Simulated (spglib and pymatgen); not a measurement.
Simulated powder pattern, Co Kα, λ = 1.79026 Å (kinematic, ideal powder, no thermal factors, no anomalous dispersion; the 14 strongest lines at most, above 1 %, up to 2θ = 90°):

```json
[
 {"2θ (°)": "17.42", "I/Imax (%)": "66"},
 {"2θ (°)": "20.42", "I/Imax (%)": "100"},
 {"2θ (°)": "24.05", "I/Imax (%)": "17"},
 {"2θ (°)": "26.83", "I/Imax (%)": "86"},
 {"2θ (°)": "29.37", "I/Imax (%)": "14"},
 {"2θ (°)": "30.16", "I/Imax (%)": "30"},
 {"2θ (°)": "34.14", "I/Imax (%)": "18"},
 {"2θ (°)": "35.49", "I/Imax (%)": "29"},
 {"2θ (°)": "40.35", "I/Imax (%)": "15"},
 {"2θ (°)": "41.26", "I/Imax (%)": "16"},
 {"2θ (°)": "44.51", "I/Imax (%)": "20"},
 {"2θ (°)": "45.19", "I/Imax (%)": "24"},
 {"2θ (°)": "49.25", "I/Imax (%)": "34"},
 {"2θ (°)": "49.46", "I/Imax (%)": "19"}
]
```

Task: To which candidate does the pattern belong?
A) V3H4NO7, C2/m (No. 12), a = 16.5349 Å, b = 3.8009 Å, c = 12.5333 Å, α = γ = 90.00°, β = 127.60°
B) LiH2NO3, P2₁/c (No. 14), a = 3.4756 Å, b = 14.4560 Å, c = 6.4851 Å, α = γ = 90.00°, β = 106.94°
C) CoH4(NO4)2, P2₁/c (No. 14), a = 5.8465 Å, b = 8.6959 Å, c = 8.2666 Å, α = γ = 90.00°, β = 128.83°
D) NiH4(NO4)2, P2₁/c (No. 14), a = 5.9127 Å, b = 6.2540 Å, c = 8.5592 Å, α = γ = 90.00°, β = 90.93°

Result: D, NiH4(NO4)2, P2₁/c (No. 14), a = 5.9127 Å, b = 6.2540 Å, c = 8.5592 Å, α = γ = 90.00°, β = 90.93°

Other candidates: V3H4NO7, DFT-relaxed, Materials Project mp-1192720; LiH2NO3, DFT-relaxed, Materials Project mp-722902; CoH4(NO4)2, DFT-relaxed, Materials Project mp-1192975.

Structure: Materials Project mp-1193552, relaxed with DFT. Worked out with spglib and pymatgen to 0.01 Å.
